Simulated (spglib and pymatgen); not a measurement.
SrEu(PPt)2 in P-3m1

```cif
data_EuP2Pt2Sr
_chemical_formula_sum 'Sr1 Eu1 P2 Pt2'
_space_group_name_H-M_alt 'P-3m1'
_space_group_IT_number 164
_space_group_name_Hall '-P 3 2"'
_cell_length_a 4.15159
_cell_length_b 4.15159
_cell_length_c 8.88323
_cell_angle_alpha 90.000
_cell_angle_beta 90.000
_cell_angle_gamma 120.000
loop_
_atom_site_label
_atom_site_type_symbol
_atom_site_symmetry_multiplicity
_atom_site_Wyckoff_symbol
_atom_site_fract_x
_atom_site_fract_y
_atom_site_fract_z
_atom_site_occupancy
Sr1 Sr 1 b 0.00000 0.00000 0.50000 1
Eu1 Eu 1 a 0.00000 0.00000 0.00000 1
P1 P 2 d 0.33333 0.66667 0.23748 1
Pt1 Pt 2 d 0.66667 0.33333 0.24350 1
```

Task: Describe the stacking of atomic layers parallel to (001) and the surface mesh of an ideal cut.

Result: Surface mesh 4.152 Å × 4.152 Å, angle 120.0°, area 14.93 Å². The stacking repeats (up to a lateral shift) every 8.883 Å. Layers (atoms within 0.1 Å grouped), per mesh:

```json
[
 {"layer": "1", "height (Å)": "0.00", "atoms": "Sr", "gap to next (Å)": "2.31"},
 {"layer": "2", "height (Å)": "2.31", "atoms": "Pt P", "gap to next (Å)": "2.14"},
 {"layer": "3", "height (Å)": "4.44", "atoms": "Eu", "gap to next (Å)": "2.14"},
 {"layer": "4", "height (Å)": "6.58", "atoms": "P Pt", "gap to next (Å)": "2.31"}
]
```

Coordinates from mp-1218299 of the Materials Project (computed, not measured). (spglib and pymatgen; tolerance 0.01 Å.)
